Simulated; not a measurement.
Complexes with F (SMILES), at minima found by a random search and relaxed with B3LYP-D3(BJ)/def2-TZVP or GFN2-xTB; rigid monomers, counterpoise for basis-set methods; #1 marks a second minimum. Elements past Kr take the def2 small-core potentials, without spin–orbit coupling.

Comparison levels: MP2/CBS(aug-cc-pV(T+d)Z, aug-cc-pV(Q+d)Z) + ΔCCSD(T)/aug-cc-pV(D+d)Z for F[SiH2]F ··· F; MP2/CBS(aug-cc-pVDZ, aug-cc-pVTZ) + ΔCCSD(T)/aug-cc-pVDZ for C[Se]C ··· F, CCN ··· F; MP2/CBS(def2-TZVPPD, def2-QZVPPD) + ΔCCSD(T)/def2-TZVPPD for [SnH4] ··· F. Frozen inner cores. CBS: X⁻³ on the correlation energy. It is one level among others.

Programs: unnamed code, PySCF, xtb. Each number belongs to the level named with it.

| system | GFN-FF | r2SCAN-D4/def2-TZVPPD | revPBE-D4/def2-TZVPPD | wB97X-V/def2-TZVPPD | comparison level |
|---|---|---|---|---|---|
| F[SiH2]F ··· F | -4.49 | -4.26 | -3.07 | -3.90 | … |
| C[Se]C ··· F | -3.78 | -9.50 | -8.76 | -8.43 | … |
| CCN ··· F | -7.63 | -17.60 | -15.93 | -16.55 | -15.51 |
| [SnH4] ··· F | 1.01 | -2.47 | -2.22 | -2.15 | -1.97 |

Task: Values are the interaction energy in kcal/mol. Some entries are withheld; supply them.

Result: 
- C[Se]C ··· F, comparison level: -7.64
- F[SiH2]F ··· F, comparison level: -3.87
